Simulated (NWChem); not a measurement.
System meant: C2H4FNOSi; SMILES FC[Si@H]1N=CO1

NWChem input:

```
start job
memory heap 200 mb stack 900 mb global 1100 mb
geometry units angstroms noautoz
  F     -0.354947    -2.545207     0.002069
  C      0.331066    -1.478443     0.542154
  Si    -0.006237     0.071254    -0.476982
  N     -1.180551     1.266579     0.109386
  C     -0.131592     1.968381     0.340453
  O      1.057150     1.376144     0.015660
  H      0.025944    -1.332544     1.592791
  H      1.415090    -1.697525     0.538841
  H      0.024023    -0.225502    -1.930284
  H     -0.076076     2.982031     0.769581
end
basis spherical
  * library def2-svp
end
dft
  odft
  mult 2
  xc xpbe96 cpbe96
  iterations 150
  mulliken
end
task dft energy
```

End of the output:

```
 Summary of "ao basis" -> "ao basis" (spherical)
 ------------------------------------------------------------------------------
       Tag                 Description            Shells   Functions and Types
 ---------------- ------------------------------  ------  ---------------------
 F                          def2-svp                 6       14   3s2p1d
 C                          def2-svp                 6       14   3s2p1d
 Si                         def2-svp                 8       18   4s3p1d
 N                          def2-svp                 6       14   3s2p1d
 O                          def2-svp                 6       14   3s2p1d
 H                          def2-svp                 3        5   2s1p

 Summary of "ao basis" -> "ao basis" (spherical)
 ------------------------------------------------------------------------------
       Tag                 Description            Shells   Functions and Types
 ---------------- ------------------------------  ------  ---------------------
 F                          def2-svp                 6       14   3s2p1d
 C                          def2-svp                 6       14   3s2p1d
 Si                         def2-svp                 8       18   4s3p1d
 N                          def2-svp                 6       14   3s2p1d
 O                          def2-svp                 6       14   3s2p1d
 H                          def2-svp                 3        5   2s1p

  number of electrons :                   54
  multiplicity        :                    2
 ------------------------------------------------------------------------
  no. of electrons and multiplicity not compatible                  54
 ------------------------------------------------------------------------
 ------------------------------------------------------------------------
  current input line :
    25: task dft energy
 ------------------------------------------------------------------------
 ------------------------------------------------------------------------
 There is an error in the input file
 ------------------------------------------------------------------------
 For more information see the NWChem manual at https://nwchemgit.github.io

0: no. of electrons and multiplicity not compatible:Received an Error in Communication
```

### Question
What is wrong, and how is it mended?

### Answer
The input was rejected before any calculation. Cause: the multiplicity doesn't fit the number of electrons (an even count wants an odd multiplicity, and the reverse). This input runs:
```
start job
memory heap 200 mb stack 900 mb global 1100 mb
geometry units angstroms noautoz
  F     -0.354947    -2.545207     0.002069
  C      0.331066    -1.478443     0.542154
  Si    -0.006237     0.071254    -0.476982
  N     -1.180551     1.266579     0.109386
  C     -0.131592     1.968381     0.340453
  O      1.057150     1.376144     0.015660
  H      0.025944    -1.332544     1.592791
  H      1.415090    -1.697525     0.538841
  H      0.024023    -0.225502    -1.930284
  H     -0.076076     2.982031     0.769581
end
basis spherical
  * library def2-svp
end
dft
  xc xpbe96 cpbe96
  iterations 150
  mulliken
end
task dft energy
```
It converges to -597.11107 Ha (PBE/def2-SVP).
